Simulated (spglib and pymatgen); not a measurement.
**LiCdFeF₆: one structure**

```cif
data_Cd2F12Fe2Li2
_chemical_formula_sum 'Li2 Cd2 Fe2 F12'
_space_group_name_H-M_alt 'P-31c'
_space_group_IT_number 163
_space_group_name_Hall '-P 3 2c'
_cell_length_a 5.22004
_cell_length_b 5.22004
_cell_length_c 9.70411
_cell_angle_alpha 90.000
_cell_angle_beta 90.000
_cell_angle_gamma 120.000
loop_
_atom_site_label
_atom_site_type_symbol
_atom_site_symmetry_multiplicity
_atom_site_Wyckoff_symbol
_atom_site_fract_x
_atom_site_fract_y
_atom_site_fract_z
_atom_site_occupancy
Li1 Li 2 d 0.66667 0.33333 0.25000 1
Cd1 Cd 2 b 0.00000 0.00000 0.00000 1
Fe1 Fe 2 c 0.33333 0.66667 0.25000 1
F1 F 12 i 0.01409 0.36055 0.36139 1
```

Task: Treat the ions as point charges Li +1, Cd +2, Fe +3, F -1: what are the Madelung potentials and the lattice sum per formula unit?

Result: Ewald energy -107.83 eV per LiCdFeF6 (-10404 kJ/mol). Potentials: Li (2d) -13.41 V, Cd (2b) -19.52 V, Fe (2c) -29.66 V, F (12i) 12.37 V (zero of potential: the cell average). This is the point-charge term alone, without repulsion, polarisation or covalency.

Structure: Materials Project mp-1211087, relaxed with DFT. (spglib and pymatgen; tolerance 0.01 Å.)
